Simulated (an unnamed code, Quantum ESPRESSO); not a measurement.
# Sc2NOF MXene, 1 layer in an electric field, part 6 of 7

How does Sc2NOF MXene, 1 layer respond to a gate-like field without added charge?

Quantum ESPRESSO 7.5; plane-wave DFT, PBE, GBRV ultrasoft pseudopotentials; geometry and cross-check by the unnamed code with PAW datasets.

So far. Step 14 (Density by pp.x): The density integrates to 40.000 electrons, as the 40 of the input ask. Step 19 (The same in the unnamed code: field 0.1 V/Å): At 0.1 V/Å the unnamed code's dipole is -0.0206 e Å against -0.0192 from pw.x.

### Step 22. SCF with pw.x, with smearing = mp, degauss = 0.05, ecutwfc = 20 and ecutrho = 100

How much does a setting matter? One run is repeated with a change.

Level of this step: plane-wave DFT, PBE, GBRV ultrasoft pseudopotentials (Quantum ESPRESSO 7.5).

File f1.w0.in:

```
&control
  prefix = 'f1.w0'
  outdir = './out'
  pseudo_dir = './pseudo'
  calculation = 'scf'
  tprnfor = .true.
  tefield = .true.
  dipfield = .true.
/
&system
  ibrav = 0
  nat = 5
  ntyp = 4
  ecutwfc = 20
  ecutrho = 100
  occupations = 'smearing'
  smearing = 'mp'
  degauss = 0.05
  edir = 3
  emaxpos = 0.97
  eopreg = 0.04
  eamp = 0.00194469
/
&electrons
  conv_thr = 1e-09
  mixing_beta = 0.4
  electron_maxstep = 120
  mixing_mode = 'plain'
/
ATOMIC_SPECIES
  F   18.9984  f_pbe_v1.4.uspp.F.UPF
  Sc  44.9559  sc_pbe_v1.uspp.F.UPF
  N   14.0070  n_pbe_v1.2.uspp.F.UPF
  O   15.9990  o_pbe_v1.2.uspp.F.UPF
CELL_PARAMETERS angstrom
  3.23878859254119 0.00000000000000 0.00000000000000
  -1.61939429627059 2.80487319862792 0.00000000000000
  0.00000000000000 0.00000000000000 21.75096423340000
ATOMIC_POSITIONS crystal
  F   0.333333333333 0.666666666667 0.389296549012
  Sc  0.666666666667 0.333333333333 0.443649845820
  N   -0.000000000000 -0.000000000000 0.491598933042
  Sc  0.333333333333 0.666666666667 0.565122896388
  O   0.666666666667 0.333333333333 0.598558191438
K_POINTS automatic
  12 12 1 0 0 0
```

Command:

```sh
$ OMP_NUM_THREADS=1 mpirun -n 4 pw.x -nk 4 -in f1.w0.in > f1.w0.out
```

What it wrote:

```text
[banner, memory and clock lines left out]
Program PWSCF v.7.5 starts
[citation notice left out]

[...]
bravais-lattice index     =            0
     lattice parameter (alat)  =       6.1204  a.u.
     unit-cell volume          =    1333.4322 (a.u.)^3
     number of atoms/cell      =            5
     number of atomic types    =            4
     number of electrons       =        40.00
     number of Kohn-Sham states=           24
     kinetic-energy cutoff     =      20.0000  Ry
     charge density cutoff     =     100.0000  Ry
     scf convergence threshold =      1.0E-09
     mixing beta               =       0.4000
     number of iterations used =            8  plain     mixing
     Exchange-correlation= SLA  PW   PBE  PBE
                           (   1   4   3   4   0   0   0)

[...]
PseudoPot. # 1 for F  read from file:
     ./pseudo/f_pbe_v1.4.uspp.F.UPF
     Pseudo is Ultrasoft, Zval =  7.0
     Generated by new atomic code, or converted to UPF format
     Using radial grid of  799 points,  4 beta functions with:
                l(1) =   0
                l(2) =   0
                l(3) =   1
                l(4) =   1
     Q(r) pseudized with  8 coefficients,  rinner =    0.950   0.950   0.950

     PseudoPot. # 2 for Sc read from file:
     ./pseudo/sc_pbe_v1.uspp.F.UPF
     Pseudo is Ultrasoft + core correction, Zval = 11.0
     Generated by new atomic code, or converted to UPF format
     Using radial grid of  849 points,  6 beta functions with:
                l(1) =   0
                l(2) =   0
                l(3) =   1
                l(4) =   1
                l(5) =   2
                l(6) =   2
     Q(r) pseudized with  6 coefficients,  rinner =    1.200   1.200   1.200
                                                       1.200   1.200

     PseudoPot. # 3 for N  read from file:
     ./pseudo/n_pbe_v1.2.uspp.F.UPF
     Pseudo is Ultrasoft + core correction, Zval =  5.0
     Generated by new atomic code, or converted to UPF format
     Using radial grid of  729 points,  4 beta functions with:
                l(1) =   0
                l(2) =   0
                l(3) =   1
                l(4) =   1
     Q(r) pseudized with  8 coefficients,  rinner =    0.900   0.900   0.900

     PseudoPot. # 4 for O  read from file:
     ./pseudo/o_pbe_v1.2.uspp.F.UPF
     Pseudo is Ultrasoft + core correction, Zval =  6.0
     Generated by new atomic code, or converted to UPF format
     Using radial grid of  737 points,  5 beta functions with:
                l(1) =   0
                l(2) =   0
                l(3) =   1
                l(4) =   1
                l(5) =   2
     Q(r) pseudized with  8 coefficients,  rinner =    0.900   0.900   0.900
                                                       0.900   0.900

     atomic species   valence    mass     pseudopotential
     F                 7.00    18.99840     F ( 1.00)
     Sc               11.00    44.95590     Sc( 1.00)
     N                 5.00    14.00700     N ( 1.00)
     O                 6.00    15.99900     O ( 1.00)

     No symmetry found

[...]
number of k points=    74  Methfessel-Paxton smearing, width (Ry)=  0.0500
[...]
Dense  grid:    22523 G-vectors     FFT dimensions: (  20,  20, 135)

     Smooth grid:    15987 G-vectors     FFT dimensions: (  18,  18, 120)

     Check: negative core charge=   -0.000037

     Initial potential from superposition of free atoms

     starting charge      39.9952, renormalised to      40.0000

     negative rho (up, down):  2.121E-02 0.000E+00

     Adding external electric field

     Computed dipole along edir(3) :
        Dipole                0.0016 Ry au,          0.0041 Debye
        Dipole field          0.0000 Ry au,

        E field amplitude [Ha a.u.]:  1.9447E-03
        Potential amp.        0.1523 Ry
        Total length         39.4592 bohr

     Starting wfcs are   38 randomized atomic wfcs

     Self-consistent Calculation

     iteration #  1     ecut=    20.00 Ry     beta= 0.40
     Davidson diagonalization with overlap
     ethr =  1.00E-02,  avg # of iterations =  2.0

     negative rho (up, down):  2.074E-02 0.000E+00

     Adding external electric field

     Computed dipole along edir(3) :
        Dipole               -0.3807 Ry au,         -0.9677 Debye
        Dipole field         -0.0036 Ry au,

        E field amplitude [Ha a.u.]:  1.9447E-03
        Potential amp.        0.4366 Ry
        Total length         39.4592 bohr

     total energy              =    -289.43258861 Ry
     estimated scf accuracy    <       1.22226063 Ry

     iteration #  2     ecut=    20.00 Ry     beta= 0.40
[...]
negative rho (up, down):  2.059E-02 0.000E+00

[...]
Dipole                0.2434 Ry au,          0.6186 Debye
[...]
E field amplitude [Ha a.u.]:  1.9447E-03
[...]
total energy              =    -289.63200734 Ry
     estimated scf accuracy    <       0.64010092 Ry

     iteration #  3     ecut=    20.00 Ry     beta= 0.40
[...]
negative rho (up, down):  2.060E-02 0.000E+00

[...]
Dipole               -0.0277 Ry au,         -0.0704 Debye
[...]
E field amplitude [Ha a.u.]:  1.9447E-03
[...]
total energy              =    -289.74922493 Ry
     estimated scf accuracy    <       0.16694918 Ry

     iteration #  4     ecut=    20.00 Ry     beta= 0.40
[...]
negative rho (up, down):  2.201E-02 0.000E+00

[...]
Dipole               -0.1173 Ry au,         -0.2981 Debye
[...]
E field amplitude [Ha a.u.]:  1.9447E-03
[...]
total energy              =    -289.76077132 Ry
     estimated scf accuracy    <       0.02383815 Ry

     iteration #  5     ecut=    20.00 Ry     beta= 0.40
[...]
negative rho (up, down):  2.195E-02 0.000E+00

[...]
Dipole               -0.0463 Ry au,         -0.1177 Debye
[...]
E field amplitude [Ha a.u.]:  1.9447E-03
[...]
total energy              =    -289.76389988 Ry
     estimated scf accuracy    <       0.02376693 Ry

     iteration #  6     ecut=    20.00 Ry     beta= 0.40
[...]
negative rho (up, down):  2.197E-02 0.000E+00

[...]
Dipole               -0.0108 Ry au,         -0.0274 Debye
[...]
E field amplitude [Ha a.u.]:  1.9447E-03
[...]
total energy              =    -289.76573136 Ry
     estimated scf accuracy    <       0.00155691 Ry

[...]
iteration # 12     ecut=    20.00 Ry     beta= 0.40
[...]
negative rho (up, down):  2.193E-02 0.000E+00

[...]
Dipole               -0.0261 Ry au,         -0.0663 Debye
[...]
E field amplitude [Ha a.u.]:  1.9447E-03
[...]
total energy              =    -289.76628725 Ry
     estimated scf accuracy    <       0.00000009 Ry

     iteration # 13     ecut=    20.00 Ry     beta= 0.40
[...]
negative rho (up, down):  2.192E-02 0.000E+00

[...]
Dipole               -0.0260 Ry au,         -0.0661 Debye
[...]
E field amplitude [Ha a.u.]:  1.9447E-03
[...]
total energy              =    -289.76628726 Ry
     estimated scf accuracy    <          4.8E-09 Ry

     iteration # 14     ecut=    20.00 Ry     beta= 0.40
[...]
negative rho (up, down):  2.192E-02 0.000E+00

[...]
Dipole               -0.0261 Ry au,         -0.0662 Debye
[...]
E field amplitude [Ha a.u.]:  1.9447E-03
[...]
total energy              =    -289.76628726 Ry
     estimated scf accuracy    <          6.3E-09 Ry

     iteration # 15     ecut=    20.00 Ry     beta= 0.40
[...]
negative rho (up, down):  2.192E-02 0.000E+00

[...]
Dipole               -0.0261 Ry au,         -0.0664 Debye
[...]
E field amplitude [Ha a.u.]:  1.9447E-03
[...]
End of self-consistent calculation

          k = 0.0000 0.0000 0.0000 (  2045 PWs)   bands (ev):

   -50.0166 -49.2519 -28.9440 -28.4437 -28.4437 -27.9906 -27.7032 -27.7032
   -25.5875 -18.6925 -14.3600  -6.9000  -6.6892  -6.6892  -4.6462  -4.5022
    -4.5022  -2.7499  -2.4509  -2.4509   1.8084   1.8084   1.9864   2.5248

          k = 0.0000 0.0962 0.0000 (  2059 PWs)   bands (ev):

   -50.0130 -49.2481 -28.9319 -28.4902 -28.4503 -27.9866 -27.7439 -27.7105
   -25.5754 -18.6502 -14.3362  -6.9327  -6.7292  -6.6917  -4.6952  -4.4971
    -4.4562  -2.8348  -2.4885  -2.4879   1.6871   1.8799   2.1646   2.5527

[...]
the Fermi energy is    -0.5334 ev

!    total energy              =    -289.76628726 Ry
     estimated scf accuracy    <          4.8E-10 Ry
     smearing contrib. (-TS)   =       0.00011970 Ry
     internal energy E=F+TS    =    -289.76640696 Ry

     The total energy is F=E-TS. E is the sum of the following terms:
     one-electron contribution =   -2357.65379595 Ry
     hartree contribution      =    1181.90815218 Ry
     xc contribution           =     -48.81949639 Ry
     ewald contribution        =     934.79862511 Ry
     electric field correction =       0.00010808 Ry

     convergence has been achieved in  15 iterations

     negative rho (up, down):  2.192E-02 0.000E+00

     Forces acting on atoms (cartesian axes, Ry/au):

     atom    1 type  1   force =    -0.00000000   -0.00000004    0.00458965
     atom    2 type  2   force =    -0.00000002    0.00000002   -0.00413424
     atom    3 type  3   force =     0.00000002   -0.00000002   -0.00516868
     atom    4 type  2   force =     0.00000001   -0.00000001    0.00260416
     atom    5 type  4   force =    -0.00000001    0.00000004    0.00210911

     Total force =     0.008724     Total SCF correction =     0.000114

[...]
```

The changed values were drawn from a wide range, not chosen for quality; the comparison shows what they did here together.

Beside the run it was changed from:

| quantity | this run | unchanged run | difference |
| --- | --- | --- | --- |
| dipole along the normal (e·Å) | -0.01382 | -0.01922 | 0.0054 |
| free energy (eV) | -3942.471 | -3951.924 | 9.5 |
| SCF iterations | 15 | 9 |  |

The free energy moves by +1.9e+03 meV an atom.

This run starts from superposed atoms, the unchanged one from a saved density, so their iteration counts don't compare.

The physical values in this table move by up to 28 %.

(Continued in part 7 of 7.)

[Logs are printed without paths, hosts, clocks, repeated set-up lines and the standing remarks that a program may print on its own settings, such as how far it seeks lower states.]

[Hosts, paths, dates, database ids (printed as entryN), source tags and the programs' standing remarks are cut or masked in the printed files.]

[Maps of the electrostatic potential energy from the unnamed code leave out the sawtooth potential of an applied field or a dipole correction, so their vacuum need not be flat; planar profiles and work functions include it.]
